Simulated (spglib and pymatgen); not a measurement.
**Tm2MgS4: one structure**

An unreduced description of a crystal follows.

```
Tm2MgS4
1.0
   -4.87442    -5.26522     3.01420
    8.53521    -5.39356     4.38127
   -2.13981     7.46832    -0.46181
Mg S Tm
2 8 4
Direct
  0.93429   0.02238   0.54354
  0.43429   0.77238   0.54354
  0.19521   0.15284   0.54354
  0.69521   0.16376   0.06538
  0.69521   0.64192   0.54354
  0.67337   0.63100   0.02170
  0.17337   0.64192   0.02170
  0.17337   0.64192   0.54354
  0.67337   0.15284   0.54354
  0.19521   0.15284   0.06538
  0.18429   0.89738   0.04354
  0.68429   0.39738   0.04354
  0.18429   0.39738   0.54354
  0.68429   0.39738   0.54354
```

### Question
Determine the space group and list the independent atoms.

### Answer
Cubic, point group m-3m, Pearson symbol cF56, spinel structure; the primitive cell holds 14 atoms. Sites, in one of the equivalent choices of origin:

Space group Fd-3m, origin choice 1 (No. 227); a = b = c = 11.006 Å, α = β = γ = 90.00°

```tsv
atom	site	symmetry	x	y	z
Tm	16d	.-3m	0.6250	0.6250	0.6250
Mg	8a	-43m	0.0000	0.0000	0.0000
S	32e	.3m	0.3805	0.3805	0.3805
```

The structure is the DFT-relaxed one (GGA, GGA+U or r2SCAN) of Materials Project entry mp-1232279. Worked out with spglib and pymatgen to 0.01 Å.
